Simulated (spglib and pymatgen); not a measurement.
# Sr$_{3}$TiRuO$_{7}$: one structure

Consider the following.

```xyz
12
Lattice="-1.9737 1.9737 10.3085 1.9737 -1.9737 10.3085 1.9737 1.9737 -10.3085" Properties=species:S:1:pos:R:3 pbc="T T T"
Sr     0.0000     0.0000    10.3435
Sr     0.0000     0.0000    14.0999
Sr     0.0000     0.0000     6.4861
Ti     0.0000     0.0000     2.0246
Ru     0.0000     0.0000    18.6109
O      0.0000     0.0000    16.5554
O      0.0000     0.0000     3.9853
O      0.0000     0.0000     0.0371
O      0.0000     1.9737     8.3231
O      1.9737     0.0000     8.3231
O      1.9737     0.0000     1.9957
O      0.0000     1.9737     1.9957
```

Reduce this cell to its standard setting and name the space group.

Tetragonal, point group 4mm, Pearson symbol tI24; the primitive cell holds 12 atoms. Sites, in one of the equivalent choices of origin:

Space group I4mm (No. 107); a = b = 3.9474 Å, c = 20.6169 Å, α = β = γ = 90.00°

```csv
atom,site,symmetry,x,y,z
Sr,2a,4mm,0.0000,0.0000,0.5017
Sr,2a,4mm,0.0000,0.0000,0.6839
Sr,2a,4mm,0.0000,0.0000,0.3146
Ti,2a,4mm,0.0000,0.0000,0.0982
Ru,2a,4mm,0.0000,0.0000,0.9027
O,2a,4mm,0.0000,0.0000,0.8030
O,2a,4mm,0.0000,0.0000,0.1933
O,2a,4mm,0.0000,0.0000,0.0018
O,4b,2mm.,0.0000,0.5000,0.4037
O,4b,2mm.,0.0000,0.5000,0.0968
```

Structure: Materials Project mp-1218471, relaxed with DFT. Analysis: spglib and pymatgen, 0.01 Å.
